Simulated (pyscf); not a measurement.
Thermochemistry of product channels of `[F][CH]=[CH][F]` on the singlet surface, in kJ/mol, from ωB97M-D3(BJ)/def2-TZVP energies (ideal gas, 1 atm, RRHO with modes under 100 cm⁻¹ raised to 100, one conformer, R ln 2 for rigid chiral ones). Single points on ωB97X-D3(BJ)/def2-SVP structures (PySCF, gas phase).

| products | ΔE | ΔH(298 K) | ΔG(600 K) | ΔG(900 K) |
|---|---|---|---|---|
| `[FH]` + `[CH]#[C][F]` | ? | +156.0 | +73.7 | +30.4 |
| `[F][C]#[C][F]` + `[H][H]` | ? | +312.4 | +242.2 | +203.1 |

Task: Fill in the missing entries.

Result: 
- `[FH]` + `[CH]#[C][F]`, ΔE: +167.2
- `[F][C]#[C][F]` + `[H][H]`, ΔE: +338.6

The channel to HF + HC≡C–F turns favourable between 298 and 1200 K (ΔG from +116.0 kJ/mol to -12.7 kJ/mol).

These are energies of the channels, which say nothing of barriers. F–CH=CH–F lies 46.1 kJ/mol over its isomer H₂C=C(F)–F, and others may lie lower still (electronic energy, ωB97M-D3(BJ)).
